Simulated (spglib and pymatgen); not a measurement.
Film: Mg(ScS2)2, Fd-3m, origin choice 1 (No. 227), a = b = c = 10.6707 Å, α = β = γ = 90.00°.

Substrate: GaN, P6₃mc (No. 186), a = b = 3.1889 Å, c = 5.1924 Å, α = β = 90.00°, γ = 120.00°; face (001).

Question: Find a small coincidence cell for low-index faces of Mg(ScS2)2 on GaN (001), and its misfit.

Answer: Several could match; the one computed here: lattice matching after Zur and McGill, cells up to 250 Å², about 3 % in length and 1 % in angle, strain as put on the film; geometry alone, chemistry at the interface ignored.

| film face | film meshes | substrate meshes | area (Å²) | side 1 (Å) | side 2 (Å) | angle (°) | strain 1 (%) | strain 2 (%) |
|---|---|---|---|---|---|---|---|---|
| (001) | none | – | – | – | – | – | – | – |
| (110) | none | – | – | – | – | – | – | – |
| (111) | 3 | 16 | 140.9 | 12.76 | 12.76 | 60.0 | -2.4 | -2.4 |
| (211) | none | – | – | – | – | – | – | – |

GaN: Coordinates from mp-804 of the Materials Project (computed, not measured).

Coordinates from mp-14307 of the Materials Project (computed, not measured). By spglib and pymatgen, symprec 0.01 Å.
